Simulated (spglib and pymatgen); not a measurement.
TmZnRh: a form to analyse

```cif
data_Rh4Tm4Zn4
_chemical_formula_sum 'Tm4 Zn4 Rh4'
_space_group_name_H-M_alt 'Pnma'
_space_group_IT_number 62
_space_group_name_Hall '-P 2ac 2n'
_cell_length_a 6.81835
_cell_length_b 3.96558
_cell_length_c 8.00524
_cell_angle_alpha 90.000
_cell_angle_beta 90.000
_cell_angle_gamma 90.000
loop_
_atom_site_label
_atom_site_type_symbol
_atom_site_symmetry_multiplicity
_atom_site_Wyckoff_symbol
_atom_site_fract_x
_atom_site_fract_y
_atom_site_fract_z
_atom_site_occupancy
Tm1 Tm 4 c 0.03992 0.25000 0.68249 1
Zn1 Zn 4 c 0.13546 0.25000 0.06252 1
Rh1 Rh 4 c 0.25369 0.25000 0.37449 1
```

### Question
Which lines does a powder of this crystal give with neutron radiation (λ = 1.5401 Å)?

### Answer
Simulated powder pattern, neutron, λ = 1.5401 Å (kinematic, ideal powder, no thermal factors, coherent scattering alone; the 30 strongest lines at most, above 1 %, up to 2θ = 90°):

```json
[
 {"2θ (°)": "34.41", "d (Å)": "2.604", "I/Imax (%)": "69", "hkl": "(112)"},
 {"2θ (°)": "34.66", "d (Å)": "2.585", "I/Imax (%)": "41", "hkl": "(210)"},
 {"2θ (°)": "36.11", "d (Å)": "2.485", "I/Imax (%)": "31", "hkl": "(103)"},
 {"2θ (°)": "36.48", "d (Å)": "2.460", "I/Imax (%)": "100", "hkl": "(211)"},
 {"2θ (°)": "40.71", "d (Å)": "2.214", "I/Imax (%)": "53", "hkl": "(013)"},
 {"2θ (°)": "41.24", "d (Å)": "2.186", "I/Imax (%)": "18", "hkl": "(301)"},
 {"2θ (°)": "42.90", "d (Å)": "2.106", "I/Imax (%)": "41", "hkl": "(113)"},
 {"2θ (°)": "43.00", "d (Å)": "2.101", "I/Imax (%)": "13", "hkl": "(203)"},
 {"2θ (°)": "45.71", "d (Å)": "1.983", "I/Imax (%)": "57", "hkl": "(020)"},
 {"2θ (°)": "45.86", "d (Å)": "1.976", "I/Imax (%)": "45", "hkl": "(302)"},
 {"2θ (°)": "47.43", "d (Å)": "1.915", "I/Imax (%)": "16", "hkl": "(311)"},
 {"2θ (°)": "59.58", "d (Å)": "1.550", "I/Imax (%)": "26", "hkl": "(123)"},
 {"2θ (°)": "63.24", "d (Å)": "1.469", "I/Imax (%)": "18", "hkl": "(321)"},
 {"2θ (°)": "64.55", "d (Å)": "1.442", "I/Imax (%)": "14", "hkl": "(223)"},
 {"2θ (°)": "66.49", "d (Å)": "1.405", "I/Imax (%)": "35", "hkl": "(314)"},
 {"2θ (°)": "66.75", "d (Å)": "1.400", "I/Imax (%)": "50", "hkl": "(322)"},
 {"2θ (°)": "68.91", "d (Å)": "1.361", "I/Imax (%)": "16", "hkl": "(215)"},
 {"2θ (°)": "72.05", "d (Å)": "1.309", "I/Imax (%)": "16", "hkl": "(106)"},
 {"2θ (°)": "74.44", "d (Å)": "1.273", "I/Imax (%)": "42", "hkl": "(511)"},
 {"2θ (°)": "76.57", "d (Å)": "1.243", "I/Imax (%)": "27", "hkl": "(315)"},
 {"2θ (°)": "77.19", "d (Å)": "1.234", "I/Imax (%)": "19", "hkl": "(132)"},
 {"2θ (°)": "77.87", "d (Å)": "1.225", "I/Imax (%)": "16", "hkl": "(125)"},
 {"2θ (°)": "78.42", "d (Å)": "1.218", "I/Imax (%)": "30", "hkl": "(231)"},
 {"2θ (°)": "81.10", "d (Å)": "1.184", "I/Imax (%)": "19", "hkl": "(033)"},
 {"2θ (°)": "82.32", "d (Å)": "1.170", "I/Imax (%)": "14", "hkl": "(225)"},
 {"2θ (°)": "82.58", "d (Å)": "1.167", "I/Imax (%)": "16", "hkl": "(133)+(405)"},
 {"2θ (°)": "83.09", "d (Å)": "1.161", "I/Imax (%)": "21", "hkl": "(513)"},
 {"2θ (°)": "86.21", "d (Å)": "1.127", "I/Imax (%)": "18", "hkl": "(504)"},
 {"2θ (°)": "86.92", "d (Å)": "1.120", "I/Imax (%)": "14", "hkl": "(415)"},
 {"2θ (°)": "89.62", "d (Å)": "1.093", "I/Imax (%)": "25", "hkl": "(126)"}
]
```

Structure: Materials Project mp-1207955, relaxed with DFT. Worked out with spglib and pymatgen to 0.01 Å.
